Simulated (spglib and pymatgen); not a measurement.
Simulated powder pattern, Cu Kα1, λ = 1.54056 Å (kinematic, ideal powder, no thermal factors, no anomalous dispersion; the 14 strongest lines at most, above 1 %, up to 2θ = 90°):

```csv
2θ (°),I/Imax (%)
19.18,34
28.73,28
30.30,83
37.27,100
38.09,81
38.93,28
40.14,81
40.16,28
44.26,77
46.91,27
47.11,52
47.49,62
69.13,31
74.84,38
```

Question: Which structure gives this pattern?
A) Eu(SiRh)2, I4/mmm (No. 139), a = b = 4.0975 Å, c = 10.2374 Å, α = β = γ = 90.00°
B) LaSi3Rh, I4mm (No. 107), a = b = 4.2697 Å, c = 9.8693 Å, α = β = γ = 90.00°
C) MnSiRh, Pnma (No. 62), a = 5.9981 Å, b = 3.8258 Å, c = 7.2568 Å, α = β = γ = 90.00°
D) EuSi3Rh, I4mm (No. 107), a = b = 4.2108 Å, c = 9.8850 Å, α = β = γ = 90.00°

Answer: C, MnSiRh, Pnma (No. 62), a = 5.9981 Å, b = 3.8258 Å, c = 7.2568 Å, α = β = γ = 90.00°

Other candidates: EuSi3Rh, DFT-relaxed, Materials Project mp-1068807; LaSi3Rh, DFT-relaxed, Materials Project mp-1070124; Eu(SiRh)2, DFT-relaxed, Materials Project mp-21383.

The structure is the DFT-relaxed one (GGA, GGA+U or r2SCAN) of Materials Project entry mp-22565. Analysis: spglib and pymatgen, 0.01 Å.
